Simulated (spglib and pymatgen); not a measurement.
```yaml
crystal:
  lattice:
    - [4.00202, 0.00000, 0.00000]
    - [0.00000, 4.92734, 0.00000]
    - [0.00000, 0.00000, 8.55131]
  atoms:
    - { symbol: La, position: [0.00000, 0.00000, 0.50000] }
    - { symbol: Ce, position: [0.00000, 0.50000, 0.00000] }
    - { symbol: Co, position: [0.00000, 0.50000, 0.32012] }
    - { symbol: Co, position: [0.00000, 0.50000, 0.67988] }
    - { symbol: Co, position: [0.00000, 0.00000, 0.84372] }
    - { symbol: Co, position: [0.00000, 0.00000, 0.15628] }
    - { symbol: Co, position: [0.50000, 0.00000, 0.00000] }
    - { symbol: Co, position: [0.50000, 0.50000, 0.50000] }
    - { symbol: Co, position: [0.50000, 0.74972, 0.24702] }
    - { symbol: Co, position: [0.50000, 0.25028, 0.75298] }
    - { symbol: Co, position: [0.50000, 0.25028, 0.24702] }
    - { symbol: Co, position: [0.50000, 0.74972, 0.75298] }
```

Give it as an XYZ file.


```xyz
12
Lattice="4.0020 0.0000 0.0000 0.0000 4.9273 0.0000 0.0000 0.0000 8.5513" Properties=species:S:1:pos:R:3 pbc="T T T"
La     0.0000     0.0000     4.2757
Ce     0.0000     2.4637     0.0000
Co     0.0000     2.4637     2.7374
Co     0.0000     2.4637     5.8139
Co     0.0000     0.0000     7.2149
Co     0.0000     0.0000     1.3364
Co     2.0010     0.0000     0.0000
Co     2.0010     2.4637     4.2757
Co     2.0010     3.6941     2.1123
Co     2.0010     1.2332     6.4390
Co     2.0010     1.2332     2.1123
Co     2.0010     3.6941     6.4390
```

Structure: Materials Project mp-1223000, relaxed with DFT. Worked out with spglib and pymatgen to 0.01 Å.
